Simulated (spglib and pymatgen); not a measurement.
Space group Cmcm (No. 63); a = 3.1044 Å, b = 9.6624 Å, c = 7.3525 Å, α = β = γ = 90.00°

| atom | site | symmetry | x | y | z |
|---|---|---|---|---|---|
| V | 4c | m2m | 0.0000 | 0.0667 | 0.7500 |
| V | 8f | m.. | 0.0000 | 0.6351 | 0.0514 |
| P | 4c | m2m | 0.0000 | 0.2522 | 0.2500 |
| N | 4a | 2/m.. | 0.0000 | 0.0000 | 0.0000 |

Problem. Describe the stacking of atomic layers parallel to (001) and the surface mesh of an ideal cut.

Solution. Surface mesh 3.104 Å × 5.074 Å, angle 107.8°, area 15.00 Å². The stacking repeats (up to a lateral shift) every 7.352 Å. Layers (atoms within 0.1 Å grouped), per mesh:

| layer | height (Å) | atoms | gap to next (Å) |
|---|---|---|---|
| 1 | 0.00 | V | 0.38 |
| 2 | 0.38 | N | 0.38 |
| 3 | 0.76 | V | 1.46 |
| 4 | 2.22 | P V | 1.46 |
| 5 | 3.68 | V | 0.38 |
| 6 | 4.05 | N | 0.38 |
| 7 | 4.43 | V | 1.46 |
| 8 | 5.89 | P V | 1.46 |

The structure is the DFT-relaxed one (GGA, GGA+U or r2SCAN) of Materials Project entry mp-1079048. Analysis: spglib and pymatgen, 0.01 Å.
